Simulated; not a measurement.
Several settings converged on SnO2 (Cmm2, 6 atoms in the cell)

```xyz
6
Lattice="4.7258 0.0000 0.0000 0.0000 4.7258 0.0000 0.0000 0.0000 3.1804" Properties=species:S:1:pos:R:3 pbc="T T T"
Sn     0.0000     0.0000     0.0500
Sn     2.3629     2.3629     1.5902
O      1.4508     1.4508     0.0000
O      3.8137     0.9121     1.5902
O      0.9121     3.8137     1.5902
O      3.2750     3.2750     0.0000
```

Base method: PBE, PAW files (plane waves).

Base settings: basis.ecutwfc = 420 eV; kpoints.mp_grid.grid = 5 5 8; hamiltonian.xc = pbe; hamiltonian.pseudopotentials = {kind: paw} (the program's default PAW files); scf.occupations.method = fermi_dirac; scf.occupations.width = 0.01 eV.

The count of work is k-points × plane waves × bands × iterations; it is no time. Core times come from one kind of shared machine, to one figure; runs under 30 s give none.

**The cutoff for other potential files**

Level: DFT, PBE, plane waves, norm-conserving files (source: dft).

In this ladder: hamiltonian.pseudopotentials = {kind: nc, source: dft}.

The second cell is the first with its lattice scaled by 0.98.

The mesh stays at the base's, so the ladder's end is converged at best in this setting alone.

The first pressure column holds the program's estimate of the finite-basis (Pulay) stress, which hides part of the cutoff error; the other is without it.

Only quantities that move along the ladder and can be compared are tabulated.

```csv
basis.ecutwfc,free energy less the last step's (meV/atom),energy of the compressed cell less the first (meV/atom),pressure (GPa),pressure without the Pulay estimate (GPa),largest difference of a force vector from the last step's (eV/Å),count of work / last,core time / last (rough)
560 eV,6964.79,73.19,10.39,-357.53,0.152,0.11,–
680 eV,1950.73,103.79,16.91,-113.17,0.112,0.14,0.2
870 eV,237.06,91.07,13.18,-8.66,0.022,0.21,0.3
1055 eV,17.87,91.76,13.10,10.38,0.005,0.28,0.3
1240 eV,1.94,91.42,13.07,13.01,0.002,0.36,0.4
1490 eV,1.31,91.36,13.06,13.00,0.002,0.46,0.4
1860 eV,0.32,91.16,13.02,12.99,0.000,0.65,0.6
2480 eV,0.00,91.13,13.01,13.01,0.000,1.0,1
```

Coarsest basis.ecutwfc that holds the pressure within 0.2 GPa of the last step, with all finer ones: 870 eV, at 0.21 of the last step's count of work and about 0.3 of the last step's time; the step before is off by 3.9 GPa.

Coarsest basis.ecutwfc that holds the pressure without the Pulay estimate within 0.2 GPa of the last step, with all finer ones: 1240 eV, at 0.36 of the last step's count of work and about 0.4 of the last step's time; the step before is off by 2.6 GPa.

Coarsest basis.ecutwfc that holds the energy of the compressed cell less the first within 1 meV/atom of the last step, with all finer ones: 870 eV, at 0.21 of the last step's count of work and about 0.3 of the last step's time; the step before is off by 13 meV/atom.

The energy difference between the two cells stays within 1 meV/atom of the last step's from 870 eV on, the total only from 1860 eV on: much of the error is common to both cells and cancels.

At the lowest cutoff the pressure without the Pulay estimate lies 371 GPa under the last step's, the usual sign of Pulay stress in an incomplete plane-wave basis.

**The relaxed cell against the cutoff**

On SnO2 (P4_2/mnm, 6 atoms in the cell): atoms on their sites.

In this ladder: relax = cell and atoms.

The mesh stays at the base's, so the ladder's end is converged at best in this setting alone.

Only quantities that move along the ladder and can be compared are tabulated.

```tsv
basis.ecutwfc	relaxed volume (Å³/atom)	relaxation steps
250 eV	12.345	22
295 eV	12.561	19
355 eV	12.574	11
420 eV	12.575	7
505 eV	12.576	5
630 eV	12.576	5
840 eV	12.575	5
```

Coarsest basis.ecutwfc that holds the relaxed volume within 0.025 Å³/atom of the last step, with all finer ones: 295 eV; the step before is off by 0.23 Å³/atom.

At the lowest cutoff the cell relaxes to a volume 1.8 % smaller than at the highest. The program relaxes on a stress corrected for the finite basis.

On the base run: the starting cell has typed, rounded lattice constants, without a prior relaxation at this level. Its lattice was rescaled by up to half a per cent. One atom was moved a little off its site on purpose. In the base run, forces exceed 1 eV/Å.

Left out of this page: 1 run of the series failed or unconverged.

Keys are those of the program.
